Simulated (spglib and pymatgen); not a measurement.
PdCl2 structure problem

A powder of PdCl2 is trigonal.

Simulated powder pattern, Cu Kα, λ = 1.54184 Å (kinematic, ideal powder, no thermal factors, no anomalous dispersion; the 18 strongest lines at most, above 1 %, up to 2θ = 90°):

```json
[
 {"2θ (°)": "12.62", "I/Imax (%)": "100"},
 {"2θ (°)": "13.47", "I/Imax (%)": "41"},
 {"2θ (°)": "21.42", "I/Imax (%)": "21"},
 {"2θ (°)": "23.45", "I/Imax (%)": "14"},
 {"2θ (°)": "27.14", "I/Imax (%)": "21"},
 {"2θ (°)": "28.85", "I/Imax (%)": "14"},
 {"2θ (°)": "30.03", "I/Imax (%)": "17"},
 {"2θ (°)": "33.04", "I/Imax (%)": "9.6"},
 {"2θ (°)": "33.10", "I/Imax (%)": "9.5"},
 {"2θ (°)": "34.83", "I/Imax (%)": "88"},
 {"2θ (°)": "38.49", "I/Imax (%)": "9.7"},
 {"2θ (°)": "44.70", "I/Imax (%)": "15"},
 {"2θ (°)": "47.73", "I/Imax (%)": "13"},
 {"2θ (°)": "50.04", "I/Imax (%)": "14"},
 {"2θ (°)": "50.12", "I/Imax (%)": "25"},
 {"2θ (°)": "55.97", "I/Imax (%)": "14"},
 {"2θ (°)": "61.38", "I/Imax (%)": "8.7"},
 {"2θ (°)": "74.31", "I/Imax (%)": "7.2"}
]
```

Task: Assign Miller indices and find the cell.

Result: Centring R, a = 13.144 Å, b = 13.144 Å, c = 8.911 Å, α = 90.00°, β = 90.00°, γ = 120.00°. Lines: 12.62° (1 0 -1 1), 13.47° (1 1 -2 0), 21.42° (0 1 -1 2), 23.45° (3 0 -3 0), 27.14° (2 2 -4 0), 28.85° (1 2 -3 2)+(3 -2 -1 2), 30.03° (4 -3 -1 1)+(1 3 -4 1), 33.04° (4 0 -4 1), 33.10° (1 1 -2 3)+(2 -1 -1 3), 34.83° (4 -1 -3 2)+(3 1 -4 2), 38.49° (3 0 -3 3)+(0 3 -3 3), 44.70° (5 0 -5 2), 47.73° (5 -1 -4 3)+(4 1 -5 3), 50.04° (5 2 -7 0)+(2 5 -7 0), 50.12° (1 3 -4 4)+(4 -3 -1 4), 55.97° (4 4 -8 0), 61.38° (0 4 -4 5), 74.31° (1 8 -9 2)+(9 -8 -1 2). The structure behind the pattern has space group R-3, hexagonal axes (No. 148); the lines alone need not fix it.

Coordinates from mp-29487 of the Materials Project (computed, not measured). (spglib and pymatgen; tolerance 0.01 Å.)
